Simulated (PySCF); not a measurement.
PySCF input file for BeGe2H6, SMILES [GeH3][Be][GeH3], TDDFT-B3LYP/def2-SVPD. Geometry optimised at PBE-D3(BJ)/def2-SVP. The structure was generated by enumeration; whether it is a known compound was not checked.

```python
import numpy as np
from pyscf import gto, scf, dft, tdscf

mol = gto.M(
    atom='''
    Be    0.00000000   -0.00000000   -0.00000000
    Ge    0.00000000   -0.00000000   -2.20896321
    H     1.43336537   -0.03728306   -2.81664850
    H    -0.74897077   -1.22268930   -2.81664850
    H    -0.68439461    1.25997237   -2.81664850
    Ge    0.00000000    0.00000000    2.20896321
    H     1.43336537    0.03728306    2.81664851
    H    -0.74897077    1.22268930    2.81664850
    H    -0.68439461   -1.25997236    2.81664851
    ''',
    basis='def2-SVPD',
    charge=0,
    spin=0,
    symmetry=True,
    max_memory=1600,
    verbose=4,
)
mf = dft.RKS(mol, xc='b3lyp').density_fit(auxbasis='def2-universal-jkfit')
mf.grids.level = 3
mf.conv_tol = 1e-9
mf.max_cycle = 100
mf.kernel()
mf.grids = dft.Grids(mol).set(level=1).build(with_non0tab=True)  # coarser grid for the response kernel
td = tdscf.TDDFT(mf)
td.singlet = True
td.nstates = 10
td.conv_tol = 1e-4
td.positive_eig_threshold = 1e-6
td.kernel(x0=td.get_init_guess(mf, 15))
td.analyze()
tt = tdscf.TDA(mf)
tt.singlet = False
tt.nstates = 4
tt.conv_tol = 1e-4
tt.positive_eig_threshold = 1e-6
tt.kernel(x0=tt.get_init_guess(mf, 9))
tt.analyze(verbose=3)
```

It prints:

```
PySCF version 2.14.0

[INPUT] verbose = 4
[INPUT] num. atoms = 9
[INPUT] num. electrons = 74
[INPUT] charge = 0
[INPUT] spin (= nelec alpha-beta = 2S) = 0
[INPUT] symmetry True subgroup None
[INPUT] Mole.unit = angstrom
[INPUT] Symbol           X                Y                Z      unit          X                Y                Z       unit  Magmom
[INPUT]  1 Be     0.000000000000   0.000000000000   0.000000000000 AA    0.000000000000   0.000000000000   0.000000000000 Bohr   0.0
[INPUT]  2 Ge     0.000000000000   0.000000000000  -2.208963210000 AA    0.000000000000   0.000000000000  -4.174335486140 Bohr   0.0
[INPUT]  3 H      1.433365370000  -0.037283060000  -2.816648500000 AA    2.708667985736  -0.070454772486  -5.322694254167 Bohr   0.0
[INPUT]  4 H     -0.748970770000  -1.222689300000  -2.816648500000 AA   -1.415349630605  -2.310547912436  -5.322694254167 Bohr   0.0
[INPUT]  5 H     -0.684394610000   1.259972370000  -2.816648500000 AA   -1.293318374029   2.381002703819  -5.322694254167 Bohr   0.0
[INPUT]  6 Ge     0.000000000000   0.000000000000   2.208963210000 AA    0.000000000000   0.000000000000   4.174335486140 Bohr   0.0
[INPUT]  7 H      1.433365370000   0.037283060000   2.816648510000 AA    2.708667985736   0.070454772486   5.322694273064 Bohr   0.0
[INPUT]  8 H     -0.748970770000   1.222689300000   2.816648500000 AA   -1.415349630605   2.310547912436   5.322694254167 Bohr   0.0
[INPUT]  9 H     -0.684394610000  -1.259972360000   2.816648510000 AA   -1.293318374029  -2.381002684922   5.322694273064 Bohr   0.0

nuclear repulsion = 274.758836873438
point group symmetry = D3, use subgroup C2
symmetry origin: [-5.10736789e-10  2.55368399e-10  5.10736786e-10]
symmetry axis x: [9.42782184e-11 1.00000000e+00 1.14195085e-10]
symmetry axis y: [ 2.11739676e-11 -1.14195085e-10  1.00000000e+00]
symmetry axis z: [ 1.00000000e+00 -9.42782184e-11 -2.11739676e-11]
num. orbitals of irrep A = 68
num. orbitals of irrep B = 68
number of shells = 58
number of NR pGTOs = 242
number of NR cGTOs = 136
basis = def2-SVPD
ecp = {}


[settings echo left out]
init E= -4170.5524842514
HOMO (B) = -0.267913241368624  LUMO (A) = -0.0920900247740208  gap/eV = 4.78439
cycle= 1 E= -4171.87735740238  delta_E= -1.32  |g|= 0.511  |ddm|= 3.17
HOMO (B) = -0.284110710978298  LUMO (A) = -0.0887291253852194  gap/eV = 5.31660
cycle= 2 E= -4171.87620812217  delta_E= 0.00115  |g|= 0.534  |ddm|= 0.865
HOMO (B) = -0.267517644643457  LUMO (A) = -0.0740609217125834  gap/eV = 5.26423
cycle= 3 E= -4171.90273907882  delta_E= -0.0265  |g|= 0.023  |ddm|= 0.551
HOMO (B) = -0.272258665653442  LUMO (A) = -0.0755812894386092  gap/eV = 5.35186
cycle= 4 E= -4171.90287630999  delta_E= -0.000137  |g|= 0.00628  |ddm|= 0.0647
HOMO (B) = -0.272297499541418  LUMO (A) = -0.0760510554892488  gap/eV = 5.34014
cycle= 5 E= -4171.90288942475  delta_E= -1.31e-05  |g|= 0.00125  |ddm|= 0.015
HOMO (B) = -0.271983438887913  LUMO (A) = -0.0757008450485444  gap/eV = 5.34112
cycle= 6 E= -4171.90289020464  delta_E= -7.8e-07  |g|= 0.000258  |ddm|= 0.00346
HOMO (B) = -0.272013208244951  LUMO (A) = -0.075732479788678  gap/eV = 5.34107
cycle= 7 E= -4171.90289023896  delta_E= -3.43e-08  |g|= 1.45e-05  |ddm|= 0.000525
HOMO (B) = -0.272010721769902  LUMO (A) = -0.0757301584445824  gap/eV = 5.34107
cycle= 8 E= -4171.90289023901  delta_E= -5.46e-11  |g|= 1.55e-06  |ddm|= 5.29e-05
HOMO (B) = -0.272011438733116  LUMO (A) = -0.0757308511644932  gap/eV = 5.34107
Extra cycle  E= -4171.90289023902  delta_E= -8.19e-12  |g|= 8.02e-07  |ddm|= 1.24e-05
converged SCF energy = -4171.90289023902
tot grids = 34752
Overwritten attributes  positive_eig_threshold  of <class 'pyscf.tdscf.rks.TDDFT'>


******** <class 'pyscf.tdscf.rks.TDDFT'> for <class 'pyscf.df.df_jk.DFSymAdaptedRKS'> ********
nstates = 10 singlet
deg_eia_thresh = 1.000e-03
wfnsym = None
conv_tol = 0.0001
eigh lindep = 1e-12
eigh level_shift = 0
eigh max_cycle = 100


Excitation energies (eV)
[4.22429563 4.22432465 6.06768168 6.06772201 6.10467369 6.14120799
 6.17720808 6.22558089 6.22559031 6.3183557 ]

** Singlet excitation energies and oscillator strengths **
Excited State   1:    B      4.22430 eV    293.50 nm  f=0.0000
      37 -> 38        0.70377
Excited State   2:    A      4.22432 eV    293.50 nm  f=0.0000
      37 -> 39       -0.70377
Excited State   3:    A      6.06768 eV    204.34 nm  f=0.0598
      32 -> 39        0.15855
      33 -> 38       -0.15857
      36 -> 38       -0.66195
Excited State   4:    B      6.06772 eV    204.33 nm  f=0.0598
      32 -> 38        0.15857
      33 -> 39        0.15856
      36 -> 39       -0.66195
Excited State   5:    A      6.10467 eV    203.10 nm  f=0.0000
      34 -> 38        0.49901
      35 -> 39       -0.49898
Excited State   6:    B      6.14121 eV    201.89 nm  f=0.1915
      34 -> 39        0.19606
      35 -> 38        0.19606
      37 -> 40       -0.64667
Excited State   7:    B      6.17721 eV    200.71 nm  f=0.0000
      32 -> 38       -0.49892
      33 -> 39        0.49890
Excited State   8:    A      6.22558 eV    199.15 nm  f=0.0002
      34 -> 38        0.49609
      35 -> 39        0.49612
Excited State   9:    B      6.22559 eV    199.15 nm  f=0.0002
      34 -> 39       -0.49613
      35 -> 38        0.49608
Excited State  10:    B      6.31836 eV    196.23 nm  f=0.0366
      32 -> 38        0.46996
      33 -> 39        0.46998
      36 -> 39        0.20803

** Transition electric dipole moments (AU) **
state          X           Y           Z        Dip. S.      Osc.
  1         0.0000     -0.0000     -0.0000      0.0000      0.0000
  2        -0.0000     -0.0000      0.0000      0.0000      0.0000
  3         0.6345      0.0000      0.0000      0.4026      0.0598
  4         0.0000      0.6345      0.0000      0.4026      0.0598
  5         0.0000     -0.0000      0.0000      0.0000      0.0000
  6         0.0000     -0.0000      1.1282      1.2728      0.1915
  7        -0.0000      0.0000      0.0041      0.0000      0.0000
  8        -0.0365      0.0000     -0.0000      0.0013      0.0002
  9         0.0000     -0.0365      0.0001      0.0013      0.0002
 10        -0.0000     -0.4861      0.0000      0.2363      0.0366

** Transition velocity dipole moments (imaginary part, AU) **
state          X           Y           Z        Dip. S.      Osc.
  1         0.0000     -0.0000     -0.0000      0.0000      0.0000
  2        -0.0000     -0.0000     -0.0000      0.0000      0.0000
  3         0.1449      0.0000      0.0000      0.0210      0.0628
  4         0.0000      0.1449      0.0000      0.0210      0.0628
  5         0.0000     -0.0000     -0.0000      0.0000      0.0000
  6        -0.0000     -0.0000      0.2572      0.0662      0.1955
  7         0.0000      0.0000      0.0009      0.0000      0.0000
  8        -0.0085     -0.0000      0.0000      0.0001      0.0002
  9        -0.0000     -0.0085      0.0000      0.0001      0.0002
 10        -0.0000     -0.1144      0.0000      0.0131      0.0376

** Transition magnetic dipole moments (imaginary part, AU) **
state          X           Y           Z
  1         0.0000     -1.0794     -0.0000
  2        -1.0794      0.0000      0.0000
  3         0.0019      0.0000     -0.0000
  4        -0.0000      0.0018     -0.0000
  5         0.0000     -0.0000     -0.0000
  6        -0.0000     -0.0000     -0.0020
  7        -0.0000     -0.0000      0.6092
  8         0.1587     -0.0000      0.0000
  9         0.0000      0.1587      0.0000
 10         0.0000     -0.0074      0.0000
Overwritten attributes  positive_eig_threshold  of <class 'pyscf.tdscf.rks.TDA'>


******** <class 'pyscf.tdscf.rks.TDA'> for <class 'pyscf.df.df_jk.DFSymAdaptedRKS'> ********
nstates = 4 triplet
deg_eia_thresh = 1.000e-03
wfnsym = None
conv_tol = 0.0001
eigh lindep = 1e-12
eigh level_shift = 0
eigh max_cycle = 100


Excitation energies (eV)
[3.68960457 3.68963004 4.70832467 4.70836918]

** Triplet excitation energies and oscillator strengths **
Excited State   1:    B      3.68960 eV    336.04 nm  f=0.0000
Excited State   2:    A      3.68963 eV    336.03 nm  f=0.0000
Excited State   3:    A      4.70832 eV    263.33 nm  f=0.0000
Excited State   4:    B      4.70837 eV    263.33 nm  f=0.0000
```

Self-consistency was reached.

Cost: very roughly 100 core-seconds.
